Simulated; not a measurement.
Dissociation curve of V(O)(OEt)3, SMILES CC[O][V](=[O])([O]CC)[O]CC. The V1–O26 bond (V1 also carries O, O, O; O26 carries nothing else) is varied alone, starting from the PBE0/def2-SVP optimised geometry.

Computed with: RKS-B3LYP = unnamed code with restricted B3LYP/def2-SVP; UKS-PBE0 = unrestricted PBE0/def2-SVP run with an electronic-structure code.

Energies relative to the lowest point of each curve near equilibrium, in kJ/mol:

```json
[
 {"R / Å": "1.35", "RKS-B3LYP": "187.5"},
 {"R / Å": "1.51", "RKS-B3LYP": "9.0"},
 {"R / Å": "1.55", "RKS-B3LYP": "0.0"},
 {"R / Å": "1.60", "RKS-B3LYP": "1.8"},
 {"R / Å": "1.74", "RKS-B3LYP": "58.1"},
 {"R / Å": "1.89", "RKS-B3LYP": "160.4"},
 {"R / Å": "2.29", "RKS-B3LYP": "455.0"},
 {"R / Å": "2.57", "RKS-B3LYP": "624.1"},
 {"R / Å": "2.85", "RKS-B3LYP": "755.0"},
 {"R / Å": "3.28", "RKS-B3LYP": "867.1"},
 {"R / Å": "3.84", "RKS-B3LYP": "936.6"},
 {"R / Å": "4.56", "RKS-B3LYP": "977.0"}
]
```

### Question
Estimate the UKS-PBE0 values at these points.

### Answer
1.35: 168.7; 1.51: 5.7; 1.55: 0.0; 1.60: 5.7; 1.74: 71.4; 1.89: 181.6; 2.29: 387.8; 2.57: 486.2; 2.85: 556.8; 3.28: 618.7; 3.84: 654.9; 4.56: 665.7 (kJ/mol).

The restricted form behind RKS-B3LYP keeps the bonding electrons paired and can't separate into open-shell fragments. The unrestricted determinant behind UKS-PBE0 is spin-contaminated at 1.89 to 4.56 Å (<S²> up to 2.0, against 0.00 for a pure singlet).
